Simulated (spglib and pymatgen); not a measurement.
Here is the system:

```
CELL_PARAMETERS angstrom
      5.16752     0.00000     0.00000
      0.00000     9.11769     0.00000
     -2.08056     0.00000    10.74128
ATOMIC_POSITIONS crystal
  Hg 0.65757 0.87739 0.93746
  Hg 0.34243 0.12261 0.06254
  Hg 0.34243 0.37739 0.56254
  Hg 0.65757 0.62261 0.43746
  Hg 0.44360 0.79037 0.57860
  Hg 0.55640 0.20963 0.42140
  Hg 0.55640 0.29037 0.92140
  Hg 0.44360 0.70963 0.07860
  Mo 0.03100 0.04166 0.71669
  Mo 0.96900 0.95834 0.28331
  Mo 0.96900 0.54166 0.78331
  Mo 0.03100 0.45834 0.21669
  O  0.29633 0.91179 0.72142
  O  0.70367 0.08821 0.27858
  O  0.70367 0.41179 0.77858
  O  0.29633 0.58821 0.22142
  O  0.21489 0.51128 0.91336
  O  0.78511 0.48872 0.08664
  O  0.78511 0.01128 0.58664
  O  0.21489 0.98872 0.41336
  O  0.15722 0.21845 0.70841
  O  0.84278 0.78155 0.29159
  O  0.84278 0.71845 0.79159
  O  0.15722 0.28155 0.20841
  O  0.10078 0.96471 0.14303
  O  0.89922 0.03529 0.85697
  O  0.89922 0.46471 0.35697
  O  0.10078 0.53529 0.64303
```

What is the symmetry of this crystal? Give space group, standard cell and sites.

Monoclinic, point group 2/m, Pearson symbol mP28; the primitive cell holds 28 atoms. Sites, in one of the equivalent choices of origin:

Space group P2₁/c (No. 14); a = 5.1675 Å, b = 9.1177 Å, c = 10.9409 Å, α = 90.00°, β = 100.96°, γ = 90.00°

```csv
atom,site,symmetry,x,y,z
Hg,4e,1,0.3424,0.1226,0.0625
Hg,4e,1,0.5564,0.2096,0.4214
Mo,4e,1,0.0310,0.4583,0.2167
O,4e,1,0.7037,0.0882,0.2786
O,4e,1,0.7851,0.4887,0.0866
O,4e,1,0.1572,0.2815,0.2084
O,4e,1,0.1008,0.9647,0.1430
```

Structure: Materials Project mp-29893, relaxed with DFT. (spglib and pymatgen; tolerance 0.01 Å.)
